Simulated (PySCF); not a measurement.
```xyz
14

B     -0.8821     1.1241    -0.8556
C     -0.8544    -0.2229    -0.1120
C     -2.0891    -0.7772    -0.0302
C      0.2499    -0.8155     0.6227
C      1.5518    -0.4702     0.6080
N      2.1716     0.5127    -0.1113
H     -1.7890     1.3586    -1.5992
H     -0.0786     2.0002    -0.6820
H     -2.9192    -0.3819    -0.6026
H     -2.3007    -1.6194     0.6262
H      0.0113    -1.6864     1.2257
H      2.2376    -1.0708     1.1978
H      1.6037     1.2573    -0.4781
H      3.0873     0.7914     0.1905
```

Charge 0, multiplicity 1.

Problem. Give the Mulliken and meta-Löwdin atomic charges from PBE-D3(BJ)/def2-TZVP // PBE0-D4/def2-TZVP in PySCF.

Solution. 
```csv
atom,Mulliken (e),meta-Löwdin (e)
B1,-0.11,-0.07
C2,0.15,-0.06
C3,-0.25,-0.20
C4,-0.25,-0.22
C5,-0.02,-0.02
N6,-0.36,-0.40
H7,0.01,0.02
H8,-0.03,-0.01
H9,0.13,0.13
H10,0.11,0.12
H11,0.08,0.11
H12,0.11,0.12
H13,0.21,0.25
H14,0.23,0.24
```
